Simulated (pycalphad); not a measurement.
All values are pycalphad results on the COST 507 light-alloy database (1999) (1 atm), not direct measurements. The database dates from 1999; later assessments differ in places, in temperatures and in the compounds included. Phase fractions are per mole of atoms.

**Question.** Give the equilibrium state of Cr-16.68Cu (at.%) at 1030 K.

**Answer.** bcc, fraction 0.833, with <0.01 Cu at.%; fcc, fraction 0.167, with 99.94 Cu at.%.

**Question.** Give the equilibrium state of Cr-16.68Cu (at.%) at 1550 K.

**Answer.** 
```
T = 1550.00 K, P = 101325 Pa, N = 1 mol of atoms
G = -74732 J/mol, H = 41558 J/mol, S = 75.03 J/(mol K)  (SER reference)
chemical potentials (J/mol): Cr -72006, Cu -88352
phase             fraction      x(Cr)      x(Cu)
BCC_A2              0.8244     1.0000   1.29e-07
LIQUID              0.1756     0.0504     0.9496
```

BCC_A2 is bcc.
